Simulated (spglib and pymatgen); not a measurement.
Space group P6₃/mmc (No. 194); a = b = 3.0783 Å, c = 15.4339 Å, α = β = 90.00°, γ = 120.00°

```csv
atom,site,symmetry,x,y,z
Li,4f,3m.,0.3333,0.6667,0.0828
Mg,2d,-6m2,0.6667,0.3333,0.2500
```

In the conventional cell, repeated periodically, the Mg atom at (0.6667, 0.3333, 0.2500) of the first cell is removed; no atom relaxes.

Give the symmetry of the changed crystal and its independent sites.

Hexagonal, point group -6m2 (order 12, from 24), Pearson symbol hP5. Geometry alone; nothing is said of energy. Sites in one of the equivalent settings:

Space group P-6m2 (No. 187); a = b = 3.078 Å, c = 15.434 Å, α = β = 90.00°, γ = 120.00°

| atom | site | symmetry | x | y | z |
|---|---|---|---|---|---|
| Li | 2i | 3m. | 0.6667 | 0.3333 | 0.3328 |
| Li | 2h | 3m. | 0.3333 | 0.6667 | 0.1672 |
| Mg | 1d | -6m2 | 0.3333 | 0.6667 | 0.5000 |

Structure: Materials Project mp-977207, relaxed with DFT. Analysis: spglib and pymatgen, 0.01 Å.
